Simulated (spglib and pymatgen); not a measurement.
```cif
data_Co64Sc24Si28
_chemical_formula_sum 'Sc24 Co64 Si28'
_space_group_name_H-M_alt 'Fm-3m'
_space_group_IT_number 225
_space_group_name_Hall '-F 4 2 3'
_cell_length_a 11.41024
_cell_length_b 11.41024
_cell_length_c 11.41024
_cell_angle_alpha 90.000
_cell_angle_beta 90.000
_cell_angle_gamma 90.000
loop_
_atom_site_label
_atom_site_type_symbol
_atom_site_symmetry_multiplicity
_atom_site_Wyckoff_symbol
_atom_site_fract_x
_atom_site_fract_y
_atom_site_fract_z
_atom_site_occupancy
Sc1 Sc 24 e 0.00000 0.00000 0.28725 1
Co1 Co 32 f 0.12039 0.12039 0.12039 1
Co2 Co 32 f 0.32644 0.32644 0.32644 1
Si1 Si 4 a 0.00000 0.00000 0.00000 1
Si2 Si 24 d 0.00000 0.25000 0.25000 1
```

### Question
Compute the powder pattern for Ag Kα radiation (λ = 0.560885 Å).

### Answer
Simulated powder pattern, Ag Kα, λ = 0.560885 Å (kinematic, ideal powder, no thermal factors, no anomalous dispersion; the 30 strongest lines at most, above 1 %, up to 2θ = 30°):

```
2θ (°)  d (Å)  I/Imax (%)             hkl
------  -----  ----------  --------------
4.88    6.588          17           (111)
5.64    5.705          26           (200)
7.97    4.034         2.8           (220)
9.77    3.294         4.8           (222)
11.28   2.853         7.8           (400)
12.62   2.551         4.6           (420)
13.83   2.329          13           (422)
14.67   2.196          70     (511)+(333)
15.98   2.017         100           (440)
16.72   1.929          42           (531)
16.96   1.902          13     (600)+(442)
17.89   1.804          16           (620)
18.55   1.740          27           (533)
18.77   1.720         5.0           (622)
20.22   1.598         4.3     (711)+(551)
22.68   1.426         4.0           (800)
23.21   1.394         3.8           (733)
23.39   1.384         2.8     (820)+(644)
24.08   1.345          15     (660)+(822)
24.58   1.318          11     (555)+(751)
24.75   1.309         1.4           (662)
25.88   1.252          12     (753)+(911)
26.04   1.245         3.2           (842)
26.66   1.216         1.4           (664)
27.12   1.196          14           (931)
27.87   1.165          19           (844)
28.31   1.147          20     (933)+(771)
28.46   1.141         7.1  (860)+(10 0 0)
29.46   1.103         4.8     (951)+(773)
29.60   1.098         4.1  (666)+(10 2 2)
```

The structure is the DFT-relaxed one (GGA, GGA+U or r2SCAN) of Materials Project entry mp-1192939. By spglib and pymatgen, symprec 0.01 Å.
